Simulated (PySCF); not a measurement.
Gas-phase reaction: 3 Al(CH3)3 + 2 C2H3 (vinyl) → 3 AlCH3 + 2 CH3C(CH3)2CH3

Energies from PySCF, thermal terms from the rigid-rotor harmonic-oscillator model, ideal gas at 1 bar. † marks an energy on the PBE0/def2-TZVP geometry and frequencies; other levels use their own. 6-31G* has spherical d functions here. Open shells (unrestricted): C2H3 (vinyl) (multiplicity 2); the rest are closed-shell singlets. B3LYP is the form with VWN-RPA correlation. Methyl groups turn as free rotors in Al(CH3)3. AlCH3: computed as isolated molecules; such fragments, hydroxides, amides, oligomers or adducts are transient or little studied in the gas. The harmonic model lacks anharmonicity and excited electronic states, which grow with temperature; levels with a mode under 35 cm⁻¹ are left out. Internal rotation in CH3C(CH3)2CH3 is treated as a harmonic vibration of one conformer, which makes the entropy rough.

| level | ΔE electronic, kJ | ΔH°(298 K), kJ | ΔS°(298 K), J/K | ΔG°(1600 K), kJ |
|---|---|---|---|---|
| B3LYP/6-31G* | -314 | -248 | -180 | 54 |
| B3LYP/def2-TZVP† | -213 | -147 | -180 | 157 |
| BLYP/def2-TZVP† | -188 | -123 | -180 | 182 |
| M06-2X/def2-TZVP† | -269 | -203 | -180 | 101 |
| PBE/def2-SVP | -291 | -228 | -184 | 81 |
| PBE0/def2-TZVP | -256 | -190 | -180 | 114 |
| r2SCAN/def2-TZVP† | -173 | -108 | -180 | 197 |
| LDA/def2-TZVP† | -366 | -300 | -180 | 4 |
| ωB97M-V/def2-TZVP† | -280 | -214 | -180 | 90 |
| ωB97X-V/def2-TZVP† | -266 | -201 | -180 | 103 |
ΔH° is lowest at LDA/def2-TZVP† and highest at r2SCAN/def2-TZVP†. No reference value is set beside these.
